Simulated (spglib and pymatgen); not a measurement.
BaSiO$_{3}$: orthorhombic, a = 4.6380 Å, b = 5.6917 Å, c = 12.7079 Å, α = 90.00°, β = 90.00°, γ = 90.00°.

### Question
Compute d for (3 -1 1) and (311) and their interplanar angle.

### Answer
d(3 -1 1) = 1.482 Å, d(311) = 1.482 Å, angle between normals 30.2°; both lie in the zone [-1 0 3].

### Question
Give the spacings of the planes (1 -1 0) and (3 -2 1) and the angle between them.

### Answer
d(1 -1 0) = 3.595 Å, d(3 -2 1) = 1.351 Å, angle between normals 12.3°; both lie in the zone [-1 -1 1].

### Question
Compute d for (3 2 -2) and (3 3 -2) and their interplanar angle.

### Answer
d(3 2 -2) = 1.328 Å, d(3 3 -2) = 1.178 Å, angle between normals 10.5°; both lie in the zone [203].

Structure: Materials Project mp-7339, relaxed with DFT. Analysis: spglib and pymatgen, 0.01 Å.
